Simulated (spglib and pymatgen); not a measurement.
A powder of Gd(Tl3Te2)3 is tetragonal.

Simulated powder pattern, Cu Kα, λ = 1.54184 Å (kinematic, ideal powder, no thermal factors, no anomalous dispersion; the 18 strongest lines at most, above 1 %, up to 2θ = 90°):

| 2θ (°) | I/Imax (%) |
|---|---|
| 23.47 | 6.3 |
| 28.50 | 7.5 |
| 30.50 | 100 |
| 30.87 | 13 |
| 31.95 | 54 |
| 34.11 | 6.0 |
| 41.47 | 10 |
| 43.34 | 5.7 |
| 45.81 | 8.8 |
| 47.17 | 11 |
| 49.74 | 7.4 |
| 53.28 | 14 |
| 59.54 | 5.9 |
| 60.13 | 20 |
| 61.53 | 7.2 |
| 62.96 | 5.9 |
| 68.89 | 8.7 |
| 83.03 | 6.1 |

**Question.** Index the lines and give the lattice centring and cell parameters.

**Answer.** Centring I, a = 8.8583 Å, b = 8.8583 Å, c = 13.0651 Å, α = 90.00°, β = 90.00°, γ = 90.00°. Lines: 23.47° (211)+(121), 28.50° (220), 30.50° (123)+(213), 30.87° (114), 31.95° (310)+(130), 34.11° (204), 41.47° (006), 43.34° (330), 45.81° (240)+(420), 47.17° (413)+(143), 49.74° (404), 53.28° (316)+(136), 59.54° (406), 60.13° (523)+(253), 61.53° (336), 62.96° (600), 68.89° (129)+(219), 83.03° (370)+(730). The structure behind the pattern has space group I4/m (No. 87); the lines alone need not fix it.

The structure is the DFT-relaxed one (GGA, GGA+U or r2SCAN) of Materials Project entry mp-1188567. By spglib and pymatgen, symprec 0.01 Å.
